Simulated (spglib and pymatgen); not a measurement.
```
CELL_PARAMETERS angstrom
      3.61329     0.00000     0.00000
      0.00000     3.61329     0.00000
      0.00000     0.00000     6.24636
ATOMIC_POSITIONS crystal
  Mn 0.00000 0.00000 0.00000
  Mn 0.50000 0.50000 0.00000
  Se 0.50000 0.00000 0.75032
  Se 0.00000 0.50000 0.24968
```

**Question.** Write the same structure as an XYZ file.

**Answer.** 
```xyz
4
Lattice="3.6133 0.0000 0.0000 0.0000 3.6133 0.0000 0.0000 0.0000 6.2464" Properties=species:S:1:pos:R:3 pbc="T T T"
Mn     0.0000     0.0000     0.0000
Mn     1.8066     1.8066     0.0000
Se     1.8066     0.0000     4.6868
Se     0.0000     1.8066     1.5596
```

Structure: Materials Project mp-604910, relaxed with DFT. By spglib and pymatgen, symprec 0.01 Å.
